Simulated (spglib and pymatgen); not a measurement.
BiSeBr: one structure

BiSeBr: orthorhombic, a = 8.5627 Å, b = 4.1669 Å, c = 11.0165 Å, α = 90.00°, β = 90.00°, γ = 90.00°.

**Question.** Compute d for (1 2 -1) and (0 -1 2) and their interplanar angle.

**Answer.** d(1 2 -1) = 1.991 Å, d(0 -1 2) = 3.323 Å, angle between normals 150.6°; both lie in the zone [3 -2 -1].

**Question.** Give the spacings of the planes (032) and (0 3 -1) and the angle between them.

**Answer.** d(032) = 1.347 Å, d(0 3 -1) = 1.378 Å, angle between normals 21.3°; both lie in the zone [-1 0 0].

**Question.** Compute d for (3 -1 -2) and (013) and their interplanar angle.

**Answer.** d(3 -1 -2) = 2.165 Å, d(013) = 2.755 Å, angle between normals 129.7°; both lie in the zone [-1 -9 3].

Structure: Materials Project mp-569707, relaxed with DFT. Analysis: spglib and pymatgen, 0.01 Å.
